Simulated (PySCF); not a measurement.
Gas-phase reaction: c-Si3H6 + 4 C3H3 (propargyl) → 3 (CH3)2Si + 6 C

Energies from PySCF, thermal terms from the rigid-rotor harmonic-oscillator model, ideal gas at 1 bar. † marks an energy on the PBE0/def2-TZVP geometry and frequencies; other levels use their own. MP2 and CCSD(T) freeze the core. Open shells (unrestricted): C3H3 (propargyl) (multiplicity 2), C (multiplicity 3, electronic degeneracy 9); the rest are closed-shell singlets. Spin-orbit splitting is ignored; it lowers the true energy and changes the entropy of C. B3LYP is the form with VWN-RPA correlation. No R ln 2 is added for the mirror-image form of (CH3)2Si. c-Si3H6, (CH3)2Si: computed as isolated molecules; such fragments, hydroxides, amides, oligomers or adducts are transient or little studied in the gas. MP2 isn't extrapolated to the basis-set limit; its ΔH°(298 K) is 2958.8 kJ in def2-SVP and 2973.4 kJ in def2-TZVPP. CCSD(T) isn't extrapolated to the basis-set limit; its ΔH°(298 K) is 2934.8 kJ in def2-SVP and 2930.9 kJ in def2-TZVPP. The harmonic model lacks anharmonicity and excited electronic states, which grow with temperature; levels with a mode under 35 cm⁻¹ are left out. Internal rotation in (CH3)2Si is treated as a harmonic vibration of one conformer, which makes the entropy rough. Warning, large T1 diagnostic: C3H3 (propargyl) (CCSD(T)/def2-SVP†). Warning, spin contamination: C3H3 (propargyl) (CCSD(T)/def2-SVP†, HF/def2-TZVP†, MP2/def2-SVP†).

```tsv
level	ΔE electronic, kJ	ΔH°(298 K), kJ	ΔS°(298 K), J/K	ΔG°(1000 K), kJ
B3LYP/def2-TZVP†	3111	3124	517	2603
BLYP/def2-TZVP†	3177	3191	517	2670
CCSD(T)/def2-SVP†	2921	2935	517	2414
HF/def2-TZVP†	2220	2234	517	1713
MP2/def2-SVP†	2945	2959	517	2438
PBE/def2-SVP	3403	3416	513	2898
PBE/def2-TZVP†	3346	3360	517	2838
r2SCAN/def2-TZVP†	3218	3232	517	2711
ωB97M-V/def2-TZVP†	3032	3046	517	2525
ωB97X-V/def2-TZVP†	3049	3063	517	2542
```
ΔH° is lowest at HF/def2-TZVP† and highest at PBE/def2-SVP. No reference value is set beside these.
